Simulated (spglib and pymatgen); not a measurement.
Space group Pm-3m (No. 221); a = 3.985 Å, b = 3.985 Å, c = 3.985 Å, α = 90.00°, β = 90.00°, γ = 90.00°

```
atom  site  symmetry       x       y       z
----  ----  --------  ------  ------  ------
Mn      1a      m-3m  0.0000  0.0000  0.0000
Mn      3c    4/mm.m  0.0000  0.5000  0.5000
N       1b      m-3m  0.5000  0.5000  0.5000
```

Problem. Generate every atomic position in the conventional cell.

Solution. 5 atoms, in fractional coordinates:

| atom | x | y | z |
|---|---|---|---|
| Mn | 0.0000 | 0.0000 | 0.0000 |
| Mn | 0.0000 | 0.5000 | 0.5000 |
| Mn | 0.5000 | 0.0000 | 0.5000 |
| Mn | 0.5000 | 0.5000 | 0.0000 |
| N | 0.5000 | 0.5000 | 0.5000 |

Coordinates from mp-505622 of the Materials Project (computed, not measured). Analysis: spglib and pymatgen, 0.01 Å.
